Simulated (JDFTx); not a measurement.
An input for JDFTx (a modified build) (CaHg(100), CANDLE, water, 0.5 M KF; bohr, hartree) and the course of its log:

```
lattice \
  7.0952601938 0.0000000000 0.0000000000 \
  0.0000000000 7.0952601938 0.0000000000 \
  0.0000000000 0.0000000000 44.4085639287
coords-type Lattice
ion Ca 0.0000000000 0.0000000000 -0.1566626199 0
ion Ca 0.0000000000 0.0000000000 0.0000000000 0
ion Ca 0.0000000000 0.0000000000 0.1566626199 0
ion Hg 0.5000000000 0.5000000000 -0.0798861700 0
ion Hg 0.5000000000 0.5000000000 0.0798861700 0
ion-species pseudo/ca_pbe_v1.upf
ion-species pseudo/hg_pbe_v1.upf
elec-cutoff 20 100
elec-ex-corr gga-PBE
coulomb-interaction Slab 001
coulomb-truncation-embed 0 0 0
kpoint-folding 6 6 1
elec-smearing Fermi 0.01
elec-n-bands 39
target-mu -0.056594
electronic-scf nIterations 100 energyDiffThreshold 1e-07
fluid LinearPCM
pcm-variant CANDLE
fluid-solvent H2O
fluid-cation K+ 0.5
fluid-anion F- 0.5
fluid-minimize nIterations 400 knormThreshold 1e-12
wavefunction read f0.wfns
elec-initial-eigenvals f0.eigenvals
elec-initial-fillings read f0.fillings
fluid-initial-state f0.fluidState
dump-name f0_u0.$VAR
dump End State Ecomponents EigStats BandEigs Forces ElecDensity IonicPositions Fillings Kpoints Dtot FluidDebug BoundCharge FluidDensity
```

```
[one cycle in 5 is shown, and the last three; fluid-solver lines are left out]
	FillingsUpdate:  mu: -0.056594000  nElectrons: 56.512449
SCF: Cycle:  0   G: -193.750390913440270   dG: +5.000e-01   |Residual|: 8.344e-02   |deigs|: 1.367e-06
	FillingsUpdate:  mu: -0.056594000  nElectrons: 58.764698
SCF: Cycle:  5   G: -192.014836383785592   dG: +1.951e+00   |Residual|: 1.763e-01   |deigs|: 2.477e-02
	FillingsUpdate:  mu: -0.056594000  nElectrons: 57.980563
SCF: Cycle: 10   G: -192.722855506810816   dG: -1.931e-01   |Residual|: 1.431e-01   |deigs|: 1.695e-03
	FillingsUpdate:  mu: -0.056594000  nElectrons: 54.639945
SCF: Cycle: 15   G: -194.235181502703824   dG: -8.639e-02   |Residual|: 4.471e-02   |deigs|: 7.317e-03
	FillingsUpdate:  mu: -0.056594000  nElectrons: 54.384798
SCF: Cycle: 20   G: -194.247409814927920   dG: -4.962e-04   |Residual|: 2.704e-02   |deigs|: 8.987e-04
	FillingsUpdate:  mu: -0.056594000  nElectrons: 54.078729
SCF: Cycle: 25   G: -194.242013298267381   dG: +3.796e-03   |Residual|: 6.986e-03   |deigs|: 1.044e-03
	FillingsUpdate:  mu: -0.056594000  nElectrons: 53.931286
SCF: Cycle: 30   G: -194.247362027834527   dG: -8.706e-04   |Residual|: 4.363e-03   |deigs|: 9.655e-04
	FillingsUpdate:  mu: -0.056594000  nElectrons: 53.412285
SCF: Cycle: 35   G: -194.202632194888309   dG: +3.434e-02   |Residual|: 1.609e-02   |deigs|: 2.804e-03
	FillingsUpdate:  mu: -0.056594000  nElectrons: 53.946450
SCF: Cycle: 40   G: -194.244788950104095   dG: +6.991e-04   |Residual|: 4.808e-03   |deigs|: 4.728e-04
	FillingsUpdate:  mu: -0.056594000  nElectrons: 53.431403
SCF: Cycle: 45   G: -194.203028519752479   dG: +2.590e-02   |Residual|: 1.495e-02   |deigs|: 1.777e-03
	FillingsUpdate:  mu: -0.056594000  nElectrons: 53.482413
SCF: Cycle: 50   G: -194.170973010870540   dG: -9.771e-02   |Residual|: 1.975e-02   |deigs|: 3.668e-03
	FillingsUpdate:  mu: -0.056594000  nElectrons: 51.514589
SCF: Cycle: 55   G: -193.186734091752754   dG: -4.091e-01   |Residual|: 7.906e-02   |deigs|: 4.814e-03
	FillingsUpdate:  mu: -0.056594000  nElectrons: 52.424500
SCF: Cycle: 60   G: -193.849560571407466   dG: +3.250e-01   |Residual|: 4.729e-02   |deigs|: 8.502e-03
	FillingsUpdate:  mu: -0.056594000  nElectrons: 53.469884
SCF: Cycle: 65   G: -194.157257296922751   dG: -3.457e-02   |Residual|: 2.085e-02   |deigs|: 1.076e-03
	FillingsUpdate:  mu: -0.056594000  nElectrons: 53.886858
SCF: Cycle: 70   G: -194.226954111445792   dG: +9.780e-03   |Residual|: 1.420e-02   |deigs|: 7.243e-04
	FillingsUpdate:  mu: -0.056594000  nElectrons: 53.656924
SCF: Cycle: 75   G: -194.244023204396029   dG: +9.428e-04   |Residual|: 3.344e-03   |deigs|: 2.576e-03
	FillingsUpdate:  mu: -0.056594000  nElectrons: 51.408537
SCF: Cycle: 80   G: -193.278585142885362   dG: -4.930e-01   |Residual|: 7.651e-02   |deigs|: 5.672e-03
	FillingsUpdate:  mu: -0.056594000  nElectrons: 53.786516
SCF: Cycle: 85   G: -194.245592690845456   dG: -2.765e-04   |Residual|: 4.998e-03   |deigs|: 2.764e-04
	FillingsUpdate:  mu: -0.056594000  nElectrons: 53.622705
SCF: Cycle: 90   G: -194.237857010568263   dG: -4.889e-03   |Residual|: 6.853e-03   |deigs|: 1.102e-03
	FillingsUpdate:  mu: -0.056594000  nElectrons: 53.617372
SCF: Cycle: 95   G: -194.243155214358808   dG: +1.619e-03   |Residual|: 3.208e-03   |deigs|: 1.781e-03
	FillingsUpdate:  mu: -0.056594000  nElectrons: 53.554072
SCF: Cycle: 97   G: -194.240008761332490   dG: -1.476e-02   |Residual|: 5.071e-03   |deigs|: 2.512e-03
	FillingsUpdate:  mu: -0.056594000  nElectrons: 53.435280
SCF: Cycle: 98   G: -194.226198267724214   dG: +1.381e-02   |Residual|: 9.942e-03   |deigs|: 1.566e-03
	FillingsUpdate:  mu: -0.056594000  nElectrons: 53.286711
SCF: Cycle: 99   G: -194.202217301849828   dG: +2.398e-02   |Residual|: 1.498e-02   |deigs|: 1.969e-03
SCF: None of the convergence criteria satisfied after 100 iterations.
IonicMinimize: Iter:   0  G: -194.202217301849828  |grad|_K:  0.000e+00
IonicMinimize: Converged (|grad|_K<1.000000e-04).
```

This run gave no converged result. The electronic loop ended without meeting its threshold, so the last energy, electron count and forces aren't results.
